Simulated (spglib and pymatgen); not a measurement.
SrEr$_{2}$O$_{4}$: one structure

This cell was written in a non-standard basis with a shifted origin.

```
SrEr2O4
1.0
   -9.99608     0.00000     0.00000
    0.00000     3.36747    11.79978
    0.00000     3.36747     0.00000
Er O Sr
8 16 4
Direct
  0.24738   0.82903   0.09316
  0.90208   0.32903   0.09316
  0.24877   0.33093   0.59126
  0.74877   0.60713   0.31506
  0.40208   0.60903   0.81316
  0.74738   0.10903   0.81316
  0.90069   0.83093   0.59126
  0.40069   0.10713   0.31506
  0.20074   0.69942   0.72277
  0.94872   0.19942   0.72277
  0.75050   0.79582   0.12637
  0.11377   0.39124   0.03095
  0.89896   0.64224   0.77995
  0.53569   0.04682   0.87537
  0.84048   0.43543   0.48676
  0.25050   0.14224   0.77995
  0.03569   0.89124   0.03095
  0.44872   0.73864   0.18355
  0.39896   0.29582   0.12637
  0.34048   0.50263   0.41956
  0.61377   0.54682   0.87537
  0.30898   0.93543   0.48676
  0.80898   0.00263   0.41956
  0.70074   0.23864   0.18355
  0.57172   0.86909   0.55310
  0.57774   0.36909   0.55310
  0.07172   0.06897   0.35322
  0.07774   0.56897   0.35322
```

### Question
Determine the space group and list the independent atoms.

### Answer
Orthorhombic, point group mmm, Pearson symbol oP28; the primitive cell holds 28 atoms. Sites, in one of the equivalent choices of origin:

Space group Pnma (No. 62); a = 9.9961 Å, b = 3.3675 Å, c = 11.7998 Å, α = β = γ = 90.00°

```
atom  site  symmetry       x       y       z
----  ----  --------  ------  ------  ------
Sr      4c       .m.  0.2470  0.2500  0.6501
Er      4c       .m.  0.0774  0.2500  0.3900
Er      4c       .m.  0.0760  0.2500  0.8881
O       4c       .m.  0.0157  0.7500  0.2836
O       4c       .m.  0.3760  0.2500  0.0196
O       4c       .m.  0.2890  0.2500  0.3278
O       4c       .m.  0.0742  0.2500  0.0768
```

Structure: Materials Project mp-560445, relaxed with DFT. (spglib and pymatgen; tolerance 0.01 Å.)
